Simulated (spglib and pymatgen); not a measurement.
## CsMnFeF6 in Imma

Space group Imma (No. 74); a = 7.6004 Å, b = 7.6316 Å, c = 10.8061 Å, α = 90.00°, β = 90.00°, γ = 90.00°

```tsv
atom	site	symmetry	x	y	z
Cs	4e	mm2	0.0000	0.2500	0.6202
Mn	4c	.2/m.	0.2500	0.2500	0.2500
Fe	4a	2/m..	0.0000	0.0000	0.0000
F	4e	mm2	0.0000	0.7500	0.0549
F	4e	mm2	0.0000	0.2500	0.3324
F	16j	1	0.1834	0.0423	0.1217
```

Question: Decompose the zone-centre vibrations into irreducible representations and say which are IR or Raman active.

Answer: Point group mmm, 18 atoms in the primitive cell, 54 modes. Γ = 6Ag + 3B1g + 6B2g + 6B3g + 5Au + 10B1u + 9B2u + 9B3u. Acoustic: B1u + B2u + B3u. IR active: 9B1u + 8B2u + 8B3u. Raman active: 6Ag + 3B1g + 6B2g + 6B3g. Silent: 5Au. (Labels as in phonopy's character tables, standard setting.)

Question: State what symmetry allows for the dielectric, piezoelectric and elastic tensors.

Answer: 
- Point group: mmm
- Centre of inversion: yes
- Chiral (Sohncke) group: no
- Spontaneous polarisation: forbidden
- Dielectric tensor: 3 independent; non-zero ε11, ε22, ε33
- Piezoelectric tensor: all zero
- Elastic tensor: 9 independent; non-zero C11, C12, C13, C22, C23, C33, C44, C55, C66

(Cartesian frame: a along x, b in the xy plane; Voigt indices.)

Structure: Materials Project mp-1228982, relaxed with DFT. (spglib and pymatgen; tolerance 0.01 Å.)
